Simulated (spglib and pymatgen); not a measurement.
```cif
data_C4B4Cl8N4Sr12
_chemical_formula_sum 'Sr12 B4 C4 N4 Cl8'
_space_group_name_H-M_alt 'Pnma'
_space_group_IT_number 62
_space_group_name_Hall '-P 2ac 2n'
_cell_length_a 14.68719
_cell_length_b 4.08981
_cell_length_c 11.78331
_cell_angle_alpha 90.000
_cell_angle_beta 90.000
_cell_angle_gamma 90.000
loop_
_space_group_symop_operation_xyz
  'x, y, z'
  '-x, -y, -z'
  '-x+1/2, -y, z+1/2'
  'x+1/2, y, -z+1/2'
  'x+1/2, -y+1/2, -z+1/2'
  '-x+1/2, y+1/2, z+1/2'
  '-x, y+1/2, -z'
  'x, -y+1/2, z'
loop_
_atom_site_label
_atom_site_type_symbol
_atom_site_symmetry_multiplicity
_atom_site_Wyckoff_symbol
_atom_site_fract_x
_atom_site_fract_y
_atom_site_fract_z
_atom_site_occupancy
Sr1 Sr 4 c 0.17330 0.25000 0.19140 1
Sr2 Sr 4 c 0.38330 0.25000 0.36920 1
Sr3 Sr 4 c 0.14550 0.25000 0.55840 1
B1 B 4 c 0.24530 0.25000 0.88350 1
C1 C 4 c 0.21930 0.25000 0.76530 1
N1 N 4 c 0.24790 0.75000 0.49910 1
Cl1 Cl 4 c 0.03790 0.75000 0.10900 1
Cl2 Cl 4 c 0.49960 0.25000 0.13900 1
```

Question: Do the factor-group analysis of the Γ-point phonons.

Answer: Point group mmm, 32 atoms in the primitive cell, 96 modes. Γ = 16Ag + 8B1g + 16B2g + 8B3g + 8Au + 16B1u + 8B2u + 16B3u. Acoustic: B1u + B2u + B3u. IR active: 15B1u + 7B2u + 15B3u. Raman active: 16Ag + 8B1g + 16B2g + 8B3g. Silent: 8Au. (Labels as in phonopy's character tables, standard setting.)

Structure: Materials Project mp-616577, relaxed with DFT. Worked out with spglib and pymatgen to 0.01 Å.
